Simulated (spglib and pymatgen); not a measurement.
The cell below is in an arbitrary setting: basis, origin, orientation and order of atoms are not standard.

```cif
data_N4Rb2V2
_chemical_formula_sum 'N4 Rb2 V2'
_space_group_name_H-M_alt 'P 1'
_space_group_IT_number 1
_cell_length_a 5.78951
_cell_length_b 8.19918
_cell_length_c 5.78950
_cell_angle_alpha 135.081
_cell_angle_beta 120.094
_cell_angle_gamma 44.919
loop_
_space_group_symop_operation_xyz
  'x, y, z'
loop_
_atom_site_label
_atom_site_type_symbol
_atom_site_fract_x
_atom_site_fract_y
_atom_site_fract_z
_atom_site_occupancy
N1 N 0.66456 0.26536 0.31487 1
N2 N 0.16456 0.81805 0.42025 1
N3 N 0.26994 0.76536 0.92025 1
N4 N 0.76994 0.71267 0.81487 1
Rb1 Rb 0.96725 0.39036 0.11756 1
Rb2 Rb 0.46725 0.14036 0.61756 1
V1 V 0.96725 0.89036 0.11756 1
V2 V 0.46725 0.64036 0.61756 1
```

Question: Find the space group, the conventional cell and the occupied Wyckoff positions.

Answer: Tetragonal, point group -42m, Pearson symbol tI16; the primitive cell holds 8 atoms. Sites, in one of the equivalent choices of origin:

Space group I-42d (No. 122); a = b = 5.7813 Å, c = 8.1992 Å, α = β = γ = 90.00°

| atom | site | symmetry | x | y | z |
|---|---|---|---|---|---|
| Rb | 4b | -4.. | 0.0000 | 0.0000 | 0.5000 |
| V | 4a | -4.. | 0.0000 | 0.0000 | 0.0000 |
| N | 8d | .2. | 0.0527 | 0.7500 | 0.1250 |

Structure: Materials Project mp-1029312, relaxed with DFT. Worked out with spglib and pymatgen to 0.01 Å.
